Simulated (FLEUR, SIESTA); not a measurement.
A FLEUR input for a self-consistent single point of Sr3Mg (P1, 4 atoms in the cell) (DFT, LDA (Vosko-Wilk-Nusair), all-electron FLAPW (FLEUR), scalar-relativistic valence):

Input of the input generator:

```
Sr3Mg
&input film=f /
7.9516648107 0.0000000848 0.0000000000
-3.9758324788 6.8863436860 0.0000000000
0.0000000000 0.0000000000 23.3822427441
1.0
1.0 1.0 1.0

4
38 0.6708220000 0.3395930000 -0.0010150000
38 0.0038610000 0.0076800000 0.2819410000
38 -0.0179200000 -0.0066530000 0.7136970000
12 0.6765720000 0.3260470000 0.5053770000

&comp jspins=1 /
&exco xctyp='vwn' /
&kpt div1=5 div2=5 div3=2 gamma=t /
&end /
```

```xml
<?xml version="1.0" encoding="UTF-8" standalone="no"?>
<fleurInput fleurInputVersion="0.39">
   <comment>
      Sr3Mg                                                                                               
   </comment>
   <calculationSetup>
      <cutoffs Kmax="3.8" Gmax="11.4" GmaxXC="11.4" numbands="0"/>
      <scfLoop itmax="100" minDistance="0.00001" maxIterBroyd="25" imix="Anderson" alpha="0.05" precondParam="0.0" spinf="2.0"/>
      <coreElectrons ctail="T" frcor="F" kcrel="0" coretail_lmax="0"/>
      <xcFunctional name="vwn" relativisticCorrections="F"/>
      <magnetism jspins="1"/>
      <soc l_soc="F" theta="0.0" phi="0.0" spav="F"/>
      <expertModes spex="0" secvar="F"/>
      <geometryOptimization l_f="T" forcealpha="1.0" forcemix="BFGS" epsdisp="0.00001" epsforce="0.00001"/>
      <ldaU l_linMix="F" mixParam="0.05" spinf="1.0"/>
   </calculationSetup>
   <cell>
      <bzIntegration valenceElectrons="40.0" mode="hist" fermiSmearingEnergy="0.00499791">
         <kPointListSelection listName="default-1"/>
         <!-- k-points included here -->
         <xi:include xmlns:xi="http://www.w3.org/2001/XInclude" href="kpts.xml"> </xi:include>
      </bzIntegration>
      <!-- symmetry operations included here -->
      <xi:include xmlns:xi="http://www.w3.org/2001/XInclude" href="sym.xml"> </xi:include>
      <bulkLattice scale="1.0">
         <bravaisMatrix>
            <row-1>    7.9516648106999996     0.0000000848000000     0.0000000000000000</row-1>
            <row-2>   -3.9758324788000001     6.8863436860000000     0.0000000000000000</row-2>
            <row-3>    0.0000000000000000     0.0000000000000000    23.3822427441000009</row-3>
         </bravaisMatrix>
      </bulkLattice>
   </cell>
   <atomSpecies>
      <species name="Strontium (Sr)" element="Sr" atomicNumber="38">
         <mtSphere radius="2.63" gridPoints="925" logIncrement="0.014"/>
         <atomicCutoffs lmax="10" lnonsphr="8"/>
         <electronConfig flipSpins="F">
            <coreConfig>(1s1/2) (2s1/2) (2p1/2) (2p3/2) (3s1/2) (3p1/2) (3p3/2) (3d3/2) (3d5/2)</coreConfig>
            <valenceConfig>(4s1/2) (4p1/2) (4p3/2) (5s1/2)</valenceConfig>
         </electronConfig>
         <energyParameters s="5" p="5" d="4" f="4"/>
         <lo type="SCLO" l="0" n="4" eDeriv="0"/>
         <lo type="SCLO" l="1" n="4" eDeriv="0"/>
      </species>
      <species name="Magnesium (Mg)" element="Mg" atomicNumber="12">
         <mtSphere radius="2.63" gridPoints="925" logIncrement="0.013"/>
         <atomicCutoffs lmax="10" lnonsphr="8"/>
         <electronConfig flipSpins="F">
            <coreConfig>(1s1/2)</coreConfig>
            <valenceConfig>(2s1/2) (2p1/2) (2p3/2) (3s1/2)</valenceConfig>
         </electronConfig>
         <energyParameters s="3" p="3" d="3" f="4"/>
         <lo type="SCLO" l="0" n="2" eDeriv="0"/>
         <lo type="SCLO" l="1" n="2" eDeriv="0"/>
      </species>
   </atomSpecies>
   <atomGroups>
      <atomGroup species="Strontium (Sr)">
         <relPos label="                   1">-.3291780000 .3395930000 -.0010150000</relPos>
         <force calculate="T" relaxXYZ="TTT"/>
      </atomGroup>
      <atomGroup species="Strontium (Sr)">
         <relPos label="                   2">.0038610000 .0076800000 .2819410000</relPos>
         <force calculate="T" relaxXYZ="TTT"/>
      </atomGroup>
      <atomGroup species="Strontium (Sr)">
         <relPos label="                   3">-.0179200000 -.0066530000 -.2863030000</relPos>
         <force calculate="T" relaxXYZ="TTT"/>
      </atomGroup>
      <atomGroup species="Magnesium (Mg)">
         <relPos label="                   4">-.3234280000 .3260470000 -.4946230000</relPos>
         <force calculate="T" relaxXYZ="TTT"/>
      </atomGroup>
   </atomGroups>
   <output dos="F" band="F" slice="F">
      <checks vchk="F" cdinf="F"/>
      <bandDOS minEnergy="-.5*Htr" maxEnergy="0.5*Htr" sigma="0.015" storeEVData="T"/>
      <vacuumDOS vacdos="F" integ="F" star="F" nstars="0" locx1="0.0" locy1="0.0" locx2="0.0" locy2="0.0" nstm="0" tworkf="0.0"/>
      <unfoldingBand unfoldBand="F" supercellX="1" supercellY="1" supercellZ="1"/>
      <plotting iplot="0" polar="F">
         <plot TwoD="T" vec1="  1.0  0.0  0.0" vec2="  0.0  1.0  0.0" vec3="  0.0  0.0  1.0" zero="  0.0  0.0  0.0" file="plot"/>
      </plotting>
      <chargeDensitySlicing numkpt="0" minEigenval="0.0" maxEigenval="0.0" nnne="0" pallst="F"/>
      <specialOutput eonly="F"/>
      <magneticCircularDichroism mcd="F" energyLo="-10.0" energyUp="0.0"/>
   </output>
  <!-- We include the file relax.xml here to enable relaxations (see documentation) -->
  <xi:include xmlns:xi="http://www.w3.org/2001/XInclude" href="relax.xml"> <xi:fallback/> </xi:include>
</fleurInput>
```

Question: Write the same calculation as an input for SIESTA.

Answer: One input that does it (others would too):

```
# files in the folder: Sr.psml Mg.psml (PseudoDojo LDA standard)
SystemName  Sr3Mg
SystemLabel Sr3Mg

NumberOfAtoms                4
NumberOfSpecies              2
%block ChemicalSpeciesLabel
  1 38 Sr
  2 12 Mg
%endblock ChemicalSpeciesLabel
LatticeConstant              1.0 Bohr
%block LatticeVectors
     7.951665176    0.000000000    0.000000000
    -3.975832588    6.886343412    0.000000000
     0.000000000    0.000000000   23.382242744
%endblock LatticeVectors
AtomicCoordinatesFormat      Bohr
%block AtomicCoordinatesAndAtomicSpecies
     3.983987021    2.338554018   -0.023732976  1
     0.000166985    0.052887117    6.592412902  1
    -0.116042626   -0.045814843   16.687836500  1
     4.083565724    2.245271610   11.816847691  2
%endblock AtomicCoordinatesAndAtomicSpecies

XC.functional                LDA
XC.authors                   PW92
PAO.BasisSize                DZP
PAO.EnergyShift              0.01 Ry
MeshCutoff                   300 Ry
%block kgrid.MonkhorstPack
    5   0   0  0.0
    0   5   0  0.0
    0   0   2  0.0
%endblock kgrid.MonkhorstPack
OccupationFunction           FD
ElectronicTemperature        136.0 meV

MaxSCFIterations             150
SCF.Mixer.Method             Broyden
SCF.Mixer.Weight             0.1
SCF.Mixer.History            6
SCF.DM.Tolerance             1.0E-04
Diag.ParallelOverK           true
WriteForces                  true
```

Basis, cutoffs, solver keys and any potentials are the target program's own. This input uses DFT, LDA PW92, numerical atomic orbitals DZP, PseudoDojo LDA standard norm-conserving potentials (rewritten from UPF to PSML). LDA parametrisations can differ slightly between programs.

The starting cell comes from a database of computed structures (which also holds hypothetical and non-ambient phases and stackings), without a prior relaxation at this level. Its atoms were displaced at random from the sites of space group no. 187.
